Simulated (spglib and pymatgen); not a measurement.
Space group P6₃/mcm (No. 193); a = b = 9.4614 Å, c = 6.2788 Å, α = β = 90.00°, γ = 120.00°

```tsv
atom	site	symmetry	x	y	z
Ce	6g	m2m	0.3832	0.3832	0.2500
Ti	2b	-3.m	0.0000	0.0000	0.0000
Sb	6g	m2m	0.2509	0.2509	0.7500
Sb	4d	3.2	0.3333	0.6667	0.0000
```

**Question.** List the spots of the zero-order Laue zone for the beam along [111].

**Answer.** one of each Friedel pair, out to 0.53 1/Å (kinematic intensities, thin crystal, no double diffraction; above 0.5 % of the strongest):

| hkl | g (1/Å) | d (Å) | I (%) |
|---|---|---|---|
| 2 -1 -1 | 0.265 | 3.778 | 3.1 |
| 1 -2 1 | 0.265 | 3.778 | 3.1 |
| 3 -2 -1 | 0.360 | 2.777 | 29 |
| 2 -3 1 | 0.360 | 2.777 | 29 |
| 3 -3 0 | 0.366 | 2.731 | 100 |
| 1 1 -2 | 0.382 | 2.616 | 66 |
| 2 0 -2 | 0.401 | 2.492 | 1.5 |
| 0 2 -2 | 0.401 | 2.492 | 1.5 |
| 3 -1 -2 | 0.454 | 2.205 | 0.7 |
| 1 -3 2 | 0.454 | 2.205 | 0.7 |
| 4 -3 -1 | 0.468 | 2.137 | 6.7 |
| 3 -4 1 | 0.468 | 2.137 | 6.7 |
| 4 -4 0 | 0.488 | 2.048 | 3.4 |
| 4 -2 -2 | 0.529 | 1.889 | 27 |
| 2 -4 2 | 0.529 | 1.889 | 27 |

Coordinates from mp-1213815 of the Materials Project (computed, not measured). Worked out with spglib and pymatgen to 0.01 Å.
